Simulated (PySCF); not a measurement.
Gas-phase reaction: 2 CSe₂ + 3 C₄H₁₀ (n-butane) → 4 Se(CH₃)₂ + C₆H₆

Energies from PySCF (xtb for GFN2), thermal terms from the rigid-rotor harmonic-oscillator model, ideal gas at 1 bar. † marks an energy on the PBE0/def2-TZVP geometry and frequencies; other levels use their own. MP2 freezes the core. 6-31G* has spherical d functions here. All species are closed-shell singlets. B3LYP is the form with VWN-RPA correlation. Se: all electrons, no relativistic terms. MP2 isn't extrapolated to the basis-set limit.

```csv
level,"ΔH°(298 K), kJ"
B3LYP/6-31G*,33
GFN2-xTB,86
HF/6-31G*,-58
HF/def2-TZVP†,(withheld)
MP2/def2-SVP†,(withheld)
MP2/def2-TZVPP†,(withheld)
PBE/def2-SVP,49
PBE0/def2-TZVP,-27
r2SCAN/def2-TZVP†,(withheld)
ωB97M-V/def2-TZVP†,-58
ωB97X-V/def2-TZVP†,-68
```

Question: Fill in the missing entries.

Answer: 
- HF/def2-TZVP†, ΔH°(298 K), kJ: -102
- MP2/def2-SVP†, ΔH°(298 K), kJ: 128
- MP2/def2-TZVPP†, ΔH°(298 K), kJ: 22
- r2SCAN/def2-TZVP†, ΔH°(298 K), kJ: 8
